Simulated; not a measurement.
Habitual settings against a tight run: HfSn2 (P1, 9 atoms in the cell)

Self-consistent single point.

```xyz
9
Lattice="5.4988 0.0000 0.0000 -2.7494 4.7621 0.0000 0.0000 0.0000 7.6425" Properties=species:S:1:pos:R:3 pbc="T T T"
Hf     1.4259     2.4236     2.5654
Hf    -1.3864     2.4085     5.0500
Hf     2.7510     0.0061    -0.0349
Sn    -1.3809     3.9172     2.5689
Sn     1.3563     0.7844     5.0971
Sn     0.0208     1.5878    -0.0063
Sn     4.0740     0.7954     2.5701
Sn     1.3898     3.9576     5.1071
Sn     2.7471     3.1676     0.0101
```

Method: LDA (PW92), PAW files made with PBE (plane waves).

Base settings: basis.ecutwfc = 420 eV; kpoints.mp_grid.grid = 3 3 2; hamiltonian.xc = lda; hamiltonian.pseudopotentials = {kind: paw} (the program's default PAW files); scf.occupations.method = cold; scf.occupations.width = 0.05 eV.

Tight run (finer mesh or higher cutoff; not a proven limit): basis.ecutwfc: 420 eV → 590 eV; kpoints.mp_grid.grid: 3 3 2 → 5 5 3; scf.convergence.dr2_threshold: default (1e-07 eV) → 1e-09 eV. It gave Fermi level (on the code's own zero) 14.86 eV; pressure -4.57 GPa; largest force (vector length) 0.583 eV/Å.

Quick runs, as changes from the base:
- A: the base itself
- B: basis.ecutwfc: 420 eV → 250 eV; kpoints.mp_grid.grid: 3 3 2 → 1 1 1
- C: basis.ecutwfc: 420 eV → 250 eV; kpoints.mp_grid.grid: 3 3 2 → 3 3 3; scf.occupations.method: cold → methfessel_paxton; scf.occupations.width: 0.05 eV → 0.272 eV

Energies are extrapolated to zero smearing width, which holds to low order in the width alone.

The count of work is k-points × plane waves × bands × iterations; it is no time. 

Pressures in the table are the program's without its Pulay estimate, at a fixed set of plane waves; the tight run's value above holds the estimate.

The starting cell comes from a database of computed structures (which also holds hypothetical and non-ambient phases and stackings), without a prior relaxation at this level. Its atoms were displaced at random from the sites of space group no. 180. In the base run, with a pressure of about -4 GPa the cell is away from its equilibrium volume at this level. Without a gap this mesh is coarse (it stands for a supercell whose shortest vector is 15 Å).

```tsv
run	energy less tight (meV/atom)	pressure less tight (GPa)	largest miss in a force vector (eV/Å)	count of work / tight
A	28.7	0.23	0.086	0.11
B	641.8	-28.33	0.799	0.0097
C	506.3	-24.22	0.069	0.064
```

Among the runs at the tight run's level, the energy misses run from 28.7 to 641.8 meV/atom.

Left out of this page: 3 runs of the series outside the window shown, repeating another row's setting, or not comparable.

Keys are those of the program.
